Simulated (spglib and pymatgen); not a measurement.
Here is the system:

```yaml
crystal:
  lattice:
    - [16.43001, 0.00000, 0.00000]
    - [0.00000, 4.63807, 0.00000]
    - [0.00000, 0.00000, 11.09499]
  atoms:
    - { symbol: La, position: [0.50580, 0.25000, 0.74880] }
    - { symbol: La, position: [0.49420, 0.75000, 0.25120] }
    - { symbol: La, position: [0.99420, 0.75000, 0.24880] }
    - { symbol: La, position: [0.00580, 0.25000, 0.75120] }
    - { symbol: La, position: [0.75030, 0.25000, 0.58770] }
    - { symbol: La, position: [0.24970, 0.75000, 0.41230] }
    - { symbol: La, position: [0.74970, 0.75000, 0.08770] }
    - { symbol: La, position: [0.25030, 0.25000, 0.91230] }
    - { symbol: Sb, position: [0.65120, 0.25000, 0.27550] }
    - { symbol: Sb, position: [0.34880, 0.75000, 0.72450] }
    - { symbol: Sb, position: [0.84880, 0.75000, 0.77550] }
    - { symbol: Sb, position: [0.15120, 0.25000, 0.22450] }
    - { symbol: Sb, position: [0.70810, 0.25000, 0.88460] }
    - { symbol: Sb, position: [0.29190, 0.75000, 0.11540] }
    - { symbol: Sb, position: [0.79190, 0.75000, 0.38460] }
    - { symbol: Sb, position: [0.20810, 0.25000, 0.61540] }
    - { symbol: Sb, position: [0.89580, 0.25000, 0.06230] }
    - { symbol: Sb, position: [0.10420, 0.75000, 0.93770] }
    - { symbol: Sb, position: [0.60420, 0.75000, 0.56230] }
    - { symbol: Sb, position: [0.39580, 0.25000, 0.43770] }
    - { symbol: Sb, position: [0.93190, 0.25000, 0.44960] }
    - { symbol: Sb, position: [0.06810, 0.75000, 0.55040] }
    - { symbol: Sb, position: [0.56810, 0.75000, 0.94960] }
    - { symbol: Sb, position: [0.43190, 0.25000, 0.05040] }
    - { symbol: Ir, position: [0.55660, 0.25000, 0.46540] }
    - { symbol: Ir, position: [0.44340, 0.75000, 0.53460] }
    - { symbol: Ir, position: [0.94340, 0.75000, 0.96540] }
    - { symbol: Ir, position: [0.05660, 0.25000, 0.03460] }
    - { symbol: Ir, position: [0.59220, 0.25000, 0.05680] }
    - { symbol: Ir, position: [0.40780, 0.75000, 0.94320] }
    - { symbol: Ir, position: [0.90780, 0.75000, 0.55680] }
    - { symbol: Ir, position: [0.09220, 0.25000, 0.44320] }
    - { symbol: Ir, position: [0.81930, 0.25000, 0.27710] }
    - { symbol: Ir, position: [0.18070, 0.75000, 0.72290] }
    - { symbol: Ir, position: [0.68070, 0.75000, 0.77710] }
    - { symbol: Ir, position: [0.31930, 0.25000, 0.22290] }
```

Problem. What is the symmetry of this crystal? Give space group, standard cell and sites.

Solution. Orthorhombic, point group mmm, Pearson symbol oP36; the primitive cell holds 36 atoms. Sites, in one of the equivalent choices of origin:

Space group Pnma (No. 62); a = 16.430 Å, b = 4.638 Å, c = 11.095 Å, α = β = γ = 90.00°

```csv
atom,site,symmetry,x,y,z
La,4c,.m.,0.0058,0.2500,0.7512
La,4c,.m.,0.2497,0.7500,0.4123
Sb,4c,.m.,0.1512,0.2500,0.2245
Sb,4c,.m.,0.2081,0.2500,0.6154
Sb,4c,.m.,0.3958,0.2500,0.4377
Sb,4c,.m.,0.4319,0.2500,0.0504
Ir,4c,.m.,0.0566,0.2500,0.0346
Ir,4c,.m.,0.0922,0.2500,0.4432
Ir,4c,.m.,0.3193,0.2500,0.2229
```

Coordinates from mp-1198252 of the Materials Project (computed, not measured). By spglib and pymatgen, symprec 0.01 Å.
